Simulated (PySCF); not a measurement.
Gas-phase reaction: SiH2 + 2 Cl + SiHCl → H3SiSiCl3

Computed with PySCF and rigid-rotor harmonic-oscillator thermochemistry at 1 bar. † marks an energy on the PBE0/def2-TZVP geometry and frequencies. MP2 and CCSD(T) freeze the core. Open shells (unrestricted): Cl (multiplicity 2, electronic degeneracy 6); the rest are closed-shell singlets. Spin-orbit splitting is ignored; it lowers the true energy and changes the entropy of Cl. SiHCl, H3SiSiCl3: computed as isolated molecules; such fragments, hydroxides, amides, oligomers or adducts are transient or little studied in the gas. MP2 isn't extrapolated to the basis-set limit; its ΔH°(298 K) is -989.7 kJ in def2-SVP and -1061.9 kJ in def2-TZVPP. CCSD(T) isn't extrapolated to the basis-set limit. The harmonic model lacks anharmonicity and excited electronic states, which grow with temperature; levels with a mode under 35 cm⁻¹ are left out. Internal rotation in H3SiSiCl3 is treated as a harmonic vibration of one conformer, which makes the entropy rough.

ΔH° and ΔS° at 298 K: BLYP/def2-TZVP† -928 kJ, -419 J/K; CCSD(T)/def2-SVP† -924 kJ, -419 J/K; M06-2X/def2-TZVP† -1017 kJ, -419 J/K; MP2/def2-SVP† -990 kJ, -419 J/K; r2SCAN/def2-TZVP† -1067 kJ, -419 J/K; LDA/def2-TZVP† -1173 kJ, -419 J/K.

Q: With the heat capacities included, give log10 K (1 bar) at 600, 800, 1400, 2000, 2500 K from BLYP/def2-TZVP†, CCSD(T)/def2-SVP†, M06-2X/def2-TZVP†, MP2/def2-SVP†, r2SCAN/def2-TZVP†, LDA/def2-TZVP†.

A: 
```csv
T (K),BLYP/def2-TZVP†,CCSD(T)/def2-SVP†,M06-2X/def2-TZVP†,MP2/def2-SVP†,r2SCAN/def2-TZVP†,LDA/def2-TZVP†
600,59.0,58.6,66.8,64.4,71.1,80.3
800,38.9,38.6,44.7,42.9,48.0,54.9
1400,13.2,13.1,16.6,15.5,18.4,22.4
2000,3.1,3.0,5.5,4.7,6.8,9.5
2500,-1.5,-1.6,0.3,-0.2,1.4,3.6
```
